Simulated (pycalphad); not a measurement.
## Effect of Mo content in Ti-Mo

CALPHAD calculation (pycalphad, COST 507 light-alloy database (1999)), 1 atm. These are 1990s assessments: newer ones move some temperatures and phases. Amounts are mole fractions of atoms.

**Question.** One of these alloys has its liquidus at 1671 °C, its solidus at 1670 °C, and holds bcc 1.00 at 927 °C. Which?
(A) Ti-1.72Mo (at.%)
(B) Ti-5.16Mo (at.%)
(C) Ti-6.88Mo (at.%)
(D) Ti-0.43Mo (at.%)
(E) Ti-3.44Mo (at.%)

**Answer.** D, Ti-0.43Mo (at.%). The others: Ti-1.72Mo (at.%), liquidus 1680, solidus 1677; Ti-3.44Mo (at.%), liquidus 1693, solidus 1686; Ti-5.16Mo (at.%), liquidus 1707, solidus 1696; Ti-6.88Mo (at.%), liquidus 1723, solidus 1706
